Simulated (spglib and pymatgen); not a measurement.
Simulated powder pattern, Cu Kα, λ = 1.54184 Å (kinematic, ideal powder, no thermal factors, no anomalous dispersion; the 14 strongest lines at most, above 1 %, up to 2θ = 90°):

| 2θ (°) | I/Imax (%) |
|---|---|
| 12.21 | 100 |
| 24.57 | 97 |
| 25.41 | 12 |
| 25.52 | 75 |
| 29.40 | 12 |
| 31.09 | 6.5 |
| 38.03 | 6.0 |
| 40.09 | 9.1 |
| 41.18 | 5.6 |
| 49.73 | 20 |
| 54.27 | 7.2 |
| 61.46 | 6.4 |
| 63.02 | 6.1 |
| 63.22 | 5.7 |

Problem. Pick the candidate that matches the pattern.
A) Si2H2O3, R-3, hexagonal axes (No. 148), a = b = 9.4641 Å, c = 15.5093 Å, α = β = 90.00°, γ = 120.00°
B) Ba3SiO, Pnma (No. 62), a = 7.6982 Å, b = 10.8088 Å, c = 7.5766 Å, α = β = γ = 90.00°
C) CuSiO3, Pmma (No. 51), a = 8.9581 Å, b = 2.8603 Å, c = 4.9182 Å, α = β = γ = 90.00°
D) Li2Si2O5, Ccc2 (No. 37), a = 5.7908 Å, b = 14.6136 Å, c = 4.7695 Å, α = β = γ = 90.00°

Solution. A, Si2H2O3, R-3, hexagonal axes (No. 148), a = b = 9.4641 Å, c = 15.5093 Å, α = β = 90.00°, γ = 120.00°

Other candidates: CuSiO3, DFT-relaxed, Materials Project mp-16053; Li2Si2O5, DFT-relaxed, Materials Project mp-4117; Ba3SiO, DFT-relaxed, Materials Project mp-755363.

Structure: Materials Project mp-24431, relaxed with DFT. (spglib and pymatgen; tolerance 0.01 Å.)
